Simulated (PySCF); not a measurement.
Gas-phase reaction: SiH₄ + 3 HCl + 2 C₄H₁₀ (n-butane) + Si₂C → 3 (CH₃)₃SiCl

Computed with PySCF (xtb for GFN2) and rigid-rotor harmonic-oscillator thermochemistry at 1 bar. † marks an energy on the PBE0/def2-TZVP geometry and frequencies; other levels use their own. All species are closed-shell singlets. Warning, point group unlike the PBE0 one: Si₂C (GFN2-xTB).

r2SCAN/def2-TZVP† gives ΔH°(298 K) = -1163 kJ.

Q: What do HF/def2-TZVP†, GFN2-xTB, PBE/def2-TZVP† give?

A: HF/def2-TZVP†: -1059 kJ; GFN2-xTB: -735 kJ; PBE/def2-TZVP†: -1069 kJ. For scale, ΔH°(298 K) is -1163 kJ at this level, -1129 kJ at ωB97M-V/def2-TZVP†, and runs from -1181 to -735 kJ over the 18 levels computed.
